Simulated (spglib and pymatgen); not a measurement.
Simulated powder pattern, Co Kα, λ = 1.79026 Å (kinematic, ideal powder, no thermal factors, no anomalous dispersion; the 14 strongest lines at most, above 1 %, up to 2θ = 90°):

```json
[
 {"2θ (°)": "13.40", "I/Imax (%)": "100"},
 {"2θ (°)": "23.96", "I/Imax (%)": "6.3"},
 {"2θ (°)": "26.99", "I/Imax (%)": "5.3"},
 {"2θ (°)": "37.67", "I/Imax (%)": "8.8"},
 {"2θ (°)": "40.76", "I/Imax (%)": "23"},
 {"2θ (°)": "40.78", "I/Imax (%)": "14"},
 {"2θ (°)": "44.78", "I/Imax (%)": "26"},
 {"2θ (°)": "44.80", "I/Imax (%)": "14"},
 {"2θ (°)": "55.00", "I/Imax (%)": "16"},
 {"2θ (°)": "55.01", "I/Imax (%)": "7.1"},
 {"2θ (°)": "62.83", "I/Imax (%)": "7.1"},
 {"2θ (°)": "62.88", "I/Imax (%)": "14"},
 {"2θ (°)": "64.62", "I/Imax (%)": "5.9"},
 {"2θ (°)": "67.48", "I/Imax (%)": "5.5"}
]
```

Q: Pick the candidate that matches the pattern.
A) K6ZnS4, P6₃mc (No. 186), a = b = 9.7927 Å, c = 7.6347 Å, α = β = 90.00°, γ = 120.00°
B) K(CrS2)2, Pmmn, origin choice 1 (No. 59), a = 6.8690 Å, b = 15.3410 Å, c = 5.9430 Å, α = β = γ = 90.00°
C) K2Mn3S4, P2/c (No. 13), a = 7.2714 Å, b = 5.9895 Å, c = 11.0541 Å, α = γ = 90.00°, β = 112.29°
D) TlCr3S5, C2/m (No. 12), a = 19.5170 Å, b = 3.5034 Å, c = 12.0933 Å, α = γ = 90.00°, β = 122.40°

A: B, K(CrS2)2, Pmmn, origin choice 1 (No. 59), a = 6.8690 Å, b = 15.3410 Å, c = 5.9430 Å, α = β = γ = 90.00°

Other candidates: K2Mn3S4, DFT-relaxed, Materials Project mp-29861; K6ZnS4, DFT-relaxed, Materials Project mp-1147618; TlCr3S5, DFT-relaxed, Materials Project mp-542443.

Structure: Materials Project mp-1238839, relaxed with DFT. (spglib and pymatgen; tolerance 0.01 Å.)
